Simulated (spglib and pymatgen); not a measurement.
Space group I4/mcm (No. 140); a = 5.547 Å, b = 5.547 Å, c = 10.311 Å, α = 90.00°, β = 90.00°, γ = 90.00°

| atom | site | symmetry | x | y | z |
|---|---|---|---|---|---|
| Cr | 4c | 4/m.. | 0.0000 | 0.0000 | 0.0000 |
| Cr | 16l | ..m | 0.3313 | 0.1687 | 0.1388 |
| B | 8h | m.2m | 0.1182 | 0.3818 | 0.0000 |
| P | 4a | 422 | 0.0000 | 0.0000 | 0.2500 |

**Question.** List the strongest reflections for Cu Kα radiation (λ = 1.54184 Å).

**Answer.** Simulated powder pattern, Cu Kα, λ = 1.54184 Å (kinematic, ideal powder, no thermal factors, no anomalous dispersion; the 30 strongest lines at most, above 1 %, up to 2θ = 90°):

| 2θ (°) | d (Å) | I/Imax (%) | hkl |
|---|---|---|---|
| 22.67 | 3.923 | 4.5 | (110) |
| 28.59 | 3.122 | 4.3 | (112) |
| 32.28 | 2.774 | 2.2 | (200) |
| 34.80 | 2.578 | 13 | (004) |
| 36.80 | 2.443 | 8.3 | (202) |
| 37.28 | 2.412 | 70 | (211) |
| 41.94 | 2.154 | 44 | (114) |
| 45.07 | 2.012 | 100 | (213) |
| 46.29 | 1.961 | 21 | (220) |
| 48.19 | 1.888 | 67 | (204) |
| 52.14 | 1.754 | 54 | (310) |
| 53.31 | 1.719 | 6.8 | (006) |
| 58.17 | 1.586 | 8.1 | (215) |
| 70.60 | 1.334 | 12 | (411) |
| 72.26 | 1.308 | 4.1 | (330) |
| 73.23 | 1.293 | 1.1 | (226) |
| 73.47 | 1.289 | 7.8 | (008) |
| 74.93 | 1.267 | 1.1 | (332) |
| 74.98 | 1.267 | 18 | (217) |
| 75.95 | 1.253 | 16 | (413) |
| 76.85 | 1.240 | 7.2 | (420) |
| 77.80 | 1.228 | 4.6 | (316) |
| 78.28 | 1.221 | 9.8 | (404) |
| 82.77 | 1.166 | 25 | (334) |
| 86.34 | 1.127 | 1.7 | (415) |

Coordinates from mp-1189261 of the Materials Project (computed, not measured). Analysis: spglib and pymatgen, 0.01 Å.
